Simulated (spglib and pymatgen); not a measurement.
```cif
data_Ga3Hf3Ni3
_chemical_formula_sum 'Hf3 Ga3 Ni3'
_space_group_name_H-M_alt 'P-62m'
_space_group_IT_number 189
_space_group_name_Hall 'P -6 -2'
_cell_length_a 6.81283
_cell_length_b 6.81283
_cell_length_c 3.37890
_cell_angle_alpha 90.000
_cell_angle_beta 90.000
_cell_angle_gamma 120.000
loop_
_atom_site_label
_atom_site_type_symbol
_atom_site_symmetry_multiplicity
_atom_site_Wyckoff_symbol
_atom_site_fract_x
_atom_site_fract_y
_atom_site_fract_z
_atom_site_occupancy
Hf1 Hf 3 g 0.40281 0.40281 0.50000 1
Ga1 Ga 3 f 0.00000 0.26058 0.00000 1
Ni1 Ni 2 c 0.33333 0.66667 0.00000 1
Ni2 Ni 1 b 0.00000 0.00000 0.50000 1
```

Describe the stacking of atomic layers parallel to (001) and the surface mesh of an ideal cut.

Surface mesh 6.813 Å × 6.813 Å, angle 120.0°, area 40.20 Å². The stacking repeats (up to a lateral shift) every 3.379 Å. Layers (atoms within 0.1 Å grouped), per mesh:

| layer | height (Å) | atoms | gap to next (Å) |
|---|---|---|---|
| 1 | 0.00 | Ga3 Ni2 | 1.69 |
| 2 | 1.69 | Hf3 Ni | 1.69 |

Coordinates from mp-1079860 of the Materials Project (computed, not measured). (spglib and pymatgen; tolerance 0.01 Å.)
